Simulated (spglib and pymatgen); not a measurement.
A powder of SmTiGe is tetragonal.

Simulated powder pattern, Cu Kα, λ = 1.54184 Å (kinematic, ideal powder, no thermal factors, no anomalous dispersion; the 18 strongest lines at most, above 1 %, up to 2θ = 90°):

```
2θ (°)  I/Imax (%)
------  ----------
22.68           17
27.75           74
31.02           86
33.11           77
34.31           32
36.13          100
38.77           87
44.44           75
53.21           24
57.32           28
57.52           39
58.56           49
64.67           24
73.45           15
74.60           13
75.47           35
78.02           21
86.70           15
```

Assign Miller indices and find the cell.

Centring I, a = 4.0769 Å, b = 4.0769 Å, c = 15.6819 Å, α = 90.00°, β = 90.00°, γ = 90.00°. Lines: 22.68° (004), 27.75° (103), 31.02° (110), 33.11° (112), 34.31° (006), 36.13° (105), 38.77° (114), 44.44° (200), 53.21° (213), 57.32° (206), 57.52° (109), 58.56° (215), 64.67° (220), 73.45° (310), 74.60° (312), 75.47° (219), 78.02° (314), 86.70° (2 1 11). The structure behind the pattern has space group I4/mmm (No. 139); the lines alone need not fix it.

The structure is the DFT-relaxed one (GGA, GGA+U or r2SCAN) of Materials Project entry mp-10454. Analysis: spglib and pymatgen, 0.01 Å.
